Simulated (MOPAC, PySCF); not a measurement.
Protons, H atoms and electrons added to or taken from C=CC=O. Gas-phase values, no solvent. One relaxed conformer stands for each flexible species; it need not be the lowest. Strings in code marks are SMILES.

Quantity: electronic energy of isomers of C3H3O (charge -1) relative to `C=[C-]C=O` (C–C–C–O torsion 96°), in kJ/mol. Semi-empirical values (MOPAC) are differences of heats of formation. Levels without diffuse functions put anions too high.

Level 1: B3LYP/3-21G // B3LYP-D3(BJ)/def2-TZVPD (PySCF)
Level 2: M06-2X/6-31G* // B3LYP-D3(BJ)/def2-TZVPD (PySCF)
Level 3: HF/STO-3G // B3LYP-D3(BJ)/def2-TZVPD (PySCF)
Level 4: AM1 // B3LYP-D3(BJ)/def2-TZVPD (MOPAC)

```csv
species,level 1,level 2,level 3,level 4
`[H]/[C-]=C/C=O` (C–C–C–O torsion 180°) (not the most acidic site),46.8,33.15,-3.79,82.9
`C=C[C-]=O` (C–C–C–O torsion 72°) (not the most acidic site),92.6,85.3,32.23,34.83
```
